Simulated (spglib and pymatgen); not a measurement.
Space group Cmcm (No. 63); a = 4.5275 Å, b = 16.4101 Å, c = 18.5727 Å, α = 90.00°, β = 90.00°, γ = 90.00°

| atom | site | symmetry | x | y | z |
|---|---|---|---|---|---|
| Cs | 4c | m2m | 0.0000 | 0.5572 | 0.2500 |
| Er | 8f | m.. | 0.0000 | 0.3060 | 0.0950 |
| Ag | 4c | m2m | 0.0000 | 0.1583 | 0.7500 |
| Ag | 8f | m.. | 0.0000 | 0.0794 | 0.0366 |
| Te | 8f | m.. | 0.0000 | 0.0682 | 0.6177 |
| Te | 8f | m.. | 0.0000 | 0.6776 | 0.0693 |
| Te | 4c | m2m | 0.0000 | 0.2450 | 0.2500 |

**Question.** Expand the sites to the full conventional cell.

**Answer.** 44 atoms, in fractional coordinates:

```csv
atom,x,y,z
Cs,0.0000,0.4428,0.7500
Cs,0.0000,0.5572,0.2500
Cs,0.5000,0.0572,0.2500
Cs,0.5000,0.9428,0.7500
Er,0.0000,0.3060,0.0950
Er,0.0000,0.3060,0.4050
Er,0.0000,0.6940,0.5950
Er,0.0000,0.6940,0.9050
Er,0.5000,0.1940,0.5950
Er,0.5000,0.1940,0.9050
Er,0.5000,0.8060,0.0950
Er,0.5000,0.8060,0.4050
Ag,0.0000,0.1583,0.7500
Ag,0.0000,0.8417,0.2500
Ag,0.5000,0.3417,0.2500
Ag,0.5000,0.6583,0.7500
Ag,0.0000,0.0794,0.0366
Ag,0.0000,0.0794,0.4634
Ag,0.0000,0.9206,0.5366
Ag,0.0000,0.9206,0.9634
Ag,0.5000,0.4206,0.5366
Ag,0.5000,0.4206,0.9634
Ag,0.5000,0.5794,0.0366
Ag,0.5000,0.5794,0.4634
Te,0.0000,0.0682,0.6177
Te,0.0000,0.0682,0.8823
Te,0.0000,0.9318,0.1177
Te,0.0000,0.9318,0.3823
Te,0.5000,0.4318,0.1177
Te,0.5000,0.4318,0.3823
Te,0.5000,0.5682,0.6177
Te,0.5000,0.5682,0.8823
Te,0.0000,0.3224,0.5693
Te,0.0000,0.3224,0.9307
Te,0.0000,0.6776,0.0693
Te,0.0000,0.6776,0.4307
Te,0.5000,0.1776,0.0693
Te,0.5000,0.1776,0.4307
Te,0.5000,0.8224,0.5693
Te,0.5000,0.8224,0.9307
Te,0.0000,0.2450,0.2500
Te,0.0000,0.7550,0.7500
Te,0.5000,0.2550,0.7500
Te,0.5000,0.7450,0.2500
```

Coordinates from mp-1190252 of the Materials Project (computed, not measured). Analysis: spglib and pymatgen, 0.01 Å.
